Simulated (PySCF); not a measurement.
BHN, charge +1, multiplicity 1. Atoms are numbered in the order given.

```xyz
3

B      0.0000     0.0000     0.8173
N      0.0000     0.0000    -0.3846
H      0.0000     0.0000    -1.3948
```
Charge +1, spin multiplicity 1.

Geometry: r2SCAN-D4/def2-TZVPD. The spin state was assumed, not searched. The isomer is the one that the SMILES or the coordinates give; other isomers of the formula were not compared.

Calculation: TDA-LC-ωPBE/def2-TZVPD (PySCF).

Vertical excitations; the highest root listed may be one member of a degenerate set. The molecule is in vacuum. State labels are in the subgroup C2v.

Q: List the lowest excited states. (Estimate from the structure and the level; the computed values follow.)

A: 
| state | symmetry | energy (eV) | λ (nm) | f | main pairs |
|---|---|---|---|---|---|
| S1 | B1 | 1.13 | 1099 | 0.006 | HOMO−1→LUMO (degenerate set) |
| S2 | B2 | 1.13 | 1099 | 0.006 | HOMO→LUMO (degenerate set) |
| S3 | A2 | 7.47 | 166 | 0.000 | HOMO−1→LUMO+2 48 %, HOMO→LUMO+1 48 % |
| S4 | A1 | 7.68 | 161 | 0.000 | HOMO−1→LUMO+1, HOMO→LUMO+2 (degenerate set) |
| S5 | A2 | 7.68 | 161 | 0.000 | HOMO→LUMO+1, HOMO−1→LUMO+2 (degenerate set) |
| S6 | A1 | 8.05 | 154 | 0.006 | HOMO−2→LUMO 93 % |
| S7 | B1 | 12.21 | 102 | 0.087 | HOMO−1→LUMO+3, HOMO−1→LUMO+4 (degenerate set) |
| S8 | B2 | 12.21 | 102 | 0.087 | HOMO→LUMO+3, HOMO→LUMO+4 (degenerate set) |
| S9 | B1 | 13.00 | 95 | 0.029 | HOMO−1→LUMO+4, HOMO−1→LUMO+3, HOMO−1→LUMO+5 (degenerate set) |
| S10 | B2 | 13.00 | 95 | 0.029 | HOMO→LUMO+4, HOMO→LUMO+3, HOMO→LUMO+5 (degenerate set) |
| T1 | B1 | 0.28 | 4469 | 0 | HOMO−1→LUMO (degenerate set) |
| T2 | B2 | 0.28 | 4469 | 0 | HOMO→LUMO (degenerate set) |
| T3 | A1 | 5.66 | 219 | 0 | HOMO−1→LUMO+1 43 %, HOMO→LUMO+2 43 %, HOMO−2→LUMO 7 % |
| T4 | A1 | 6.46 | 192 | 0 | HOMO→LUMO+2 47 %, HOMO−1→LUMO+1 47 % |
Triplets are in the Tamm–Dancoff approximation.
